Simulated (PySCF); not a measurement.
Gas-phase reaction: 2 SnF2 + 2 O → Sn2O2 + 4 F

Method: PySCF energies plus ideal-gas RRHO corrections (1 bar). † marks an energy on the PBE0/def2-TZVP geometry and frequencies. CCSD(T) freezes the core. Open shells (unrestricted): O (multiplicity 3), F (multiplicity 2); the rest are closed-shell singlets. Spin-orbit splitting is ignored; it lowers the true energy and changes the entropy of O, F. Sn: scalar-relativistic def2 core potential, no spin-orbit coupling. Sn2O2: computed as isolated molecules; such fragments, hydroxides, amides, oligomers or adducts are transient or little studied in the gas. CCSD(T) isn't extrapolated to the basis-set limit.

BLYP/def2-TZVP† gives ΔH°(298 K) = 659 kJ.

Q: What do r2SCAN/def2-TZVP†, CCSD(T)/def2-SVP†, PBE0/def2-QZVP† give?

A: r2SCAN/def2-TZVP†: 619 kJ; CCSD(T)/def2-SVP†: 577 kJ; PBE0/def2-QZVP†: 617 kJ. For scale, ΔH°(298 K) is 659 kJ at this level, 622 kJ at ωB97M-V/def2-TZVP†, and runs from 71 to 695 kJ over the 18 levels computed.
